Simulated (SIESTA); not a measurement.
# Effort and miss along a sweep of kgrid.MonkhorstPack: Na₂Hf₂O₅ (P1, 9 atoms in the cell)

Cell: a = 3.9499 Å, b = 3.9499 Å, c = 7.9483 Å, α = 90.00°, β = 90.00°, γ = 90.00°.

Method: GGA PBEsol, numerical atomic orbitals DZP, PseudoDojo PBEsol standard norm-conserving potentials (rewritten from UPF to PSML) (SIESTA 5.4.2).

Base settings: XC.functional = GGA; XC.authors = PBEsol; potentials = PseudoDojo PBEsol standard; PAO.BasisSize = DZP; PAO.EnergyShift = 0.01 Ry; MeshCutoff = 400 Ry; kgrid.MonkhorstPack = 4 4 2; OccupationFunction = MP; OccupationMPOrder = 0; ElectronicTemperature = 20 meV.

Misses are taken against the tightest run, 16 16 8, which need not be fully converged itself.

Core times come from one kind of shared machine and are given to one figure; runs under 30 s give none.

The starting cell comes from a database of computed structures (which also holds hypothetical and non-ambient phases and stackings), without a prior relaxation at this level. Its atoms were displaced at random from the sites of space group no. 123. Values carry the incompleteness of an atom-centred basis.

The runs (kgrid.MonkhorstPack): 4 4 2 | 5 5 3 | 6 6 3 | 7 7 4 | 8 8 4 | 9 9 5 | 11 11 6 | 13 13 7 | 16 16 8.

Question: Which is the coarsest setting among those run that, with all tighter ones, holds the force on any atom within 0.02 eV/Å of the reference, and what does it save?

Answer: 5 5 3, off by 0.0043 eV/Å; it needs about 0.2 of the reference's time.

Question: What does the step from 4 4 2 to 13 13 7 buy?

Answer: It takes the miss in the force on any atom from 0.041 to 0.0000 eV/Å, for roughly 3 times the time.

| kgrid.MonkhorstPack | largest difference in the force on any atom (eV/Å) | core time / reference (rough) |
|---|---|---|
| 4 4 2 | 0.041 | 0.2 |
| 5 5 3 | 0.004 | 0.2 |
| 6 6 3 | 0.001 | 0.2 |
| 7 7 4 | 0.000 | 0.2 |
| 8 8 4 | 0.000 | 0.3 |
| 9 9 5 | 0.000 | 0.3 |
| 11 11 6 | 0.000 | 0.4 |
| 13 13 7 | 0.000 | 0.6 |
| 16 16 8 | 0.000 | 1 |
